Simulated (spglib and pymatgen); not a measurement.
```cif
data_F8Fe2Rb2
_chemical_formula_sum 'Rb2 Fe2 F8'
_space_group_name_H-M_alt 'P4/mbm'
_space_group_IT_number 127
_space_group_name_Hall '-P 4 2ab'
_cell_length_a 5.35123
_cell_length_b 5.35123
_cell_length_c 6.42728
_cell_angle_alpha 90.000
_cell_angle_beta 90.000
_cell_angle_gamma 90.000
loop_
_atom_site_label
_atom_site_type_symbol
_atom_site_symmetry_multiplicity
_atom_site_Wyckoff_symbol
_atom_site_fract_x
_atom_site_fract_y
_atom_site_fract_z
_atom_site_occupancy
Rb1 Rb 2 c 0.00000 0.50000 0.50000 1
Fe1 Fe 2 a 0.00000 0.00000 0.00000 1
F1 F 4 e 0.00000 0.00000 0.29378 1
F2 F 4 g 0.18320 0.31680 0.00000 1
```

**Question.** Which lines does a powder of this crystal give with Ag Kα radiation (λ = 0.560885 Å)?

**Answer.** Simulated powder pattern, Ag Kα, λ = 0.560885 Å (kinematic, ideal powder, no thermal factors, no anomalous dispersion; the 30 strongest lines at most, above 1 %, up to 2θ = 30°):

| 2θ (°) | d (Å) | I/Imax (%) | hkl |
|---|---|---|---|
| 9.87 | 3.261 | 100 | (111) |
| 10.01 | 3.214 | 34 | (002) |
| 12.03 | 2.676 | 47 | (200) |
| 13.04 | 2.470 | 12 | (201) |
| 13.15 | 2.449 | 13 | (112) |
| 13.46 | 2.393 | 1.9 | (210) |
| 14.37 | 2.243 | 3.2 | (211) |
| 15.68 | 2.056 | 14 | (202) |
| 16.80 | 1.919 | 1.9 | (212) |
| 17.05 | 1.892 | 28 | (220) |
| 17.30 | 1.864 | 37 | (113) |
| 19.74 | 1.636 | 41 | (311) |
| 19.81 | 1.630 | 16 | (222) |
| 20.10 | 1.607 | 8.3 | (004) |
| 21.59 | 1.497 | 2.9 | (312) |
| 23.49 | 1.378 | 10 | (204) |
| 24.20 | 1.338 | 7.2 | (400) |
| 24.38 | 1.328 | 31 | (313) |
| 26.19 | 1.238 | 4.5 | (331) |
| 26.25 | 1.235 | 5.0 | (402) |
| 26.47 | 1.225 | 11 | (224) |
| 26.64 | 1.217 | 4.3 | (115) |
| 27.11 | 1.197 | 10 | (420) |
| 27.64 | 1.174 | 2.3 | (332) |
| 28.01 | 1.159 | 2.0 | (205) |
| 28.97 | 1.121 | 8.0 | (422) |
| 29.90 | 1.087 | 4.7 | (333) |

Structure: Materials Project mp-556927, relaxed with DFT. Worked out with spglib and pymatgen to 0.01 Å.
